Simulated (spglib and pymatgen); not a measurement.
A powder of YMg2 is cubic.

Simulated powder pattern, Cu Kα, λ = 1.54184 Å (kinematic, ideal powder, no thermal factors, no anomalous dispersion; the 18 strongest lines at most, above 1 %, up to 2θ = 90°):

```
2θ (°)  I/Imax (%)
------  ----------
17.99           30
29.58           78
34.83          100
36.44          9.7
42.32          2.7
46.33          8.1
52.48           31
55.93           33
61.40           23
64.54          6.1
69.61           13
72.57           11
73.55          3.3
80.26          3.5
84.96           16
87.77           21
```

What lattice and cell parameters give these lines?

With 1/d² = (h² + k² + l²)/a², the values of sin²θ stand in the ratios 3 : 8 : 11 : 12 : 16 : 19 : 24 : 27 : 32 : 35 : 40 : 43 : 44 : 51 : 56 : 59. Centring F, a = 8.5421 Å, b = 8.5421 Å, c = 8.5421 Å, α = 90.00°, β = 90.00°, γ = 90.00°. Lines: 17.99° (111), 29.58° (220), 34.83° (311), 36.44° (222), 42.32° (400), 46.33° (331), 52.48° (422), 55.93° (511)+(333), 61.40° (440), 64.54° (531), 69.61° (620), 72.57° (533), 73.55° (622), 80.26° (711)+(551), 84.96° (642), 87.77° (731)+(553). The structure behind the pattern has space group Fd-3m, origin choice 1 (No. 227); the lines alone need not fix it.

Structure: Materials Project mp-1187860, relaxed with DFT. Analysis: spglib and pymatgen, 0.01 Å.
